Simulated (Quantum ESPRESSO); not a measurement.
Field gradients of Cs2NaGaCl6 from the PAW reconstruction of the field gradient on a scalar-relativistic PBE ground state (a modified build of Quantum ESPRESSO, JTH datasets), 30 Ha, k-mesh 4×4×4 through Γ:

```yaml
crystal:
  lattice:
    - [0.00000, 5.26513, 5.26513]
    - [5.26513, 0.00000, 5.26513]
    - [5.26513, 5.26513, 0.00000]
  atoms:
    - { symbol: Cs, position: [0.75000, 0.75000, 0.75000] }
    - { symbol: Cs, position: [0.25000, 0.25000, 0.25000] }
    - { symbol: Na, position: [0.50000, 0.50000, 0.50000] }
    - { symbol: Ga, position: [0.00000, 0.00000, 0.00000] }
    - { symbol: Cl, position: [0.77081, 0.22919, 0.22919] }
    - { symbol: Cl, position: [0.22919, 0.77081, 0.77081] }
    - { symbol: Cl, position: [0.22919, 0.77081, 0.22919] }
    - { symbol: Cl, position: [0.77081, 0.22919, 0.77081] }
    - { symbol: Cl, position: [0.22919, 0.22919, 0.77081] }
    - { symbol: Cl, position: [0.77081, 0.77081, 0.22919] }
```
The geometry is a computed Materials Project entry, not a measured one. It is Cs2NaGaCl6 in Fm-3m; whether this form has been observed was not checked. Stability against distortions was not tested.

Vzz is the sum of three terms, each taken along its main axis: the smooth valence density, the ions (nucleus and frozen core) with the augmentation charges of all other spheres, and the all-electron minus smooth density in the atom's own sphere. The split hangs on the datasets.  Cores are frozen. Against all-electron runs on small test molecules, this scheme's |Vzz| missed by −3 to −9 % on Cl.

| site | smooth valence density | ions and other spheres | own sphere | Vzz (a.u.) |
|---|---|---|---|---|
| Cl (atoms 5, 6, 7, 8, 9, 10) | -0.044 | 0.152 | [?] | [?] |

**Question.** What belongs in the gaps?

**Answer.** 
- Cl (atoms 5, 6, 7, 8, 9, 10), own sphere: 1.379
- Cl (atoms 5, 6, 7, 8, 9, 10), Vzz (a.u.): 1.488
